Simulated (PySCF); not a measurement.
Gas-phase reaction: 2 NH₃ + 3 C₆H₆ = 2 (CH₃)₃N + 3 C₄H₂

Method: PySCF energies (xtb for GFN2) plus ideal-gas RRHO corrections (1 bar). † marks an energy on the PBE0/def2-TZVP geometry and frequencies; other levels use their own. 6-31G* has spherical d functions here. All species are closed-shell singlets. B3LYP is the form with VWN-RPA correlation.

GFN2-xTB gives ΔH°(298 K) = 911 kJ.

Task: What do PBE/def2-SVP, BLYP/def2-TZVP†, B3LYP/6-31G* give?

Result: PBE/def2-SVP: 1210 kJ; BLYP/def2-TZVP†: 1082 kJ; B3LYP/6-31G*: 1150 kJ. For scale, ΔH°(298 K) is 911 kJ at this level, 1203 kJ at ωB97M-V/def2-TZVP†, and runs from 911 to 1298 kJ over the 18 levels computed († marks an energy on the PBE0/def2-TZVP geometry).
